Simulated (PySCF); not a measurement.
Gas-phase reaction: Al + 2 H2 + NH2 ⇌ AlH3.NH3

Method: PySCF energies plus ideal-gas RRHO corrections (1 bar). † marks an energy on the PBE0/def2-TZVP geometry and frequencies; other levels use their own. CCSD(T) freezes the core. 6-31G* has spherical d functions here. Open shells (unrestricted): Al (multiplicity 2), NH2 (multiplicity 2); the rest are closed-shell singlets. Spin-orbit splitting is ignored; it lowers the true energy and changes the entropy of Al. B3LYP is the form with VWN-RPA correlation. Adducts (AlH3.NH3) have no counterpoise correction, and HF, PBE, BLYP, B3LYP and PBE0 lack dispersion. AlH3.NH3: computed as isolated molecules; such fragments, hydroxides, amides, oligomers or adducts are transient or little studied in the gas. CCSD(T) isn't extrapolated to the basis-set limit.

CCSD(T)/def2-SVP† gives ΔH°(298 K) = -550 kJ.

Problem. What do PBE/def2-SVP, B3LYP/6-31G*, HF/def2-TZVP† give?

Solution. PBE/def2-SVP: -575 kJ; B3LYP/6-31G*: -524 kJ; HF/def2-TZVP†: -430 kJ. For scale, ΔH°(298 K) is -550 kJ at this level, -561 kJ at ωB97M-V/def2-TZVP†, and runs from -966 to -430 kJ over the 20 levels computed.
